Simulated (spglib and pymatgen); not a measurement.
# TlBiSe$_{2}$ in R-3m

Space group R-3m, hexagonal axes (No. 166); a = 4.2823 Å, b = 4.2823 Å, c = 22.7549 Å, α = 90.00°, β = 90.00°, γ = 120.00°

| atom | site | symmetry | x | y | z |
|---|---|---|---|---|---|
| Tl | 3b | -3m | 0.0000 | 0.0000 | 0.5000 |
| Bi | 3a | -3m | 0.0000 | 0.0000 | 0.0000 |
| Se | 6c | 3m | 0.0000 | 0.0000 | 0.2612 |

Problem. Expand the sites to the full conventional cell.

Solution. 12 atoms, in fractional coordinates:

```csv
atom,x,y,z
Tl,0.0000,0.0000,0.5000
Tl,0.3333,0.6667,0.1667
Tl,0.6667,0.3333,0.8333
Bi,0.0000,0.0000,0.0000
Bi,0.3333,0.6667,0.6667
Bi,0.6667,0.3333,0.3333
Se,0.0000,0.0000,0.2612
Se,0.0000,0.0000,0.7388
Se,0.3333,0.6667,0.4055
Se,0.3333,0.6667,0.9279
Se,0.6667,0.3333,0.0721
Se,0.6667,0.3333,0.5945
```

Structure: Materials Project mp-29662, relaxed with DFT. By spglib and pymatgen, symprec 0.01 Å.
